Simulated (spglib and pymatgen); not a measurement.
Space group P6₃/mmc (No. 194); a = b = 4.5559 Å, c = 7.1523 Å, α = β = 90.00°, γ = 120.00°

```
atom  site  symmetry       x       y       z
----  ----  --------  ------  ------  ------
Yb      2a      -3m.  0.0000  0.0000  0.0000
Al      2c      -6m2  0.3333  0.6667  0.2500
Ga      2d      -6m2  0.6667  0.3333  0.2500
```

Generate every atomic position in the conventional cell.

6 atoms, in fractional coordinates:

```json
[
 {"atom": "Yb", "x": "0.0000", "y": "0.0000", "z": "0.0000"},
 {"atom": "Yb", "x": "0.0000", "y": "0.0000", "z": "0.5000"},
 {"atom": "Al", "x": "0.3333", "y": "0.6667", "z": "0.2500"},
 {"atom": "Al", "x": "0.6667", "y": "0.3333", "z": "0.7500"},
 {"atom": "Ga", "x": "0.3333", "y": "0.6667", "z": "0.7500"},
 {"atom": "Ga", "x": "0.6667", "y": "0.3333", "z": "0.2500"}
]
```

The structure is the DFT-relaxed one (GGA, GGA+U or r2SCAN) of Materials Project entry mp-1077295. Analysis: spglib and pymatgen, 0.01 Å.
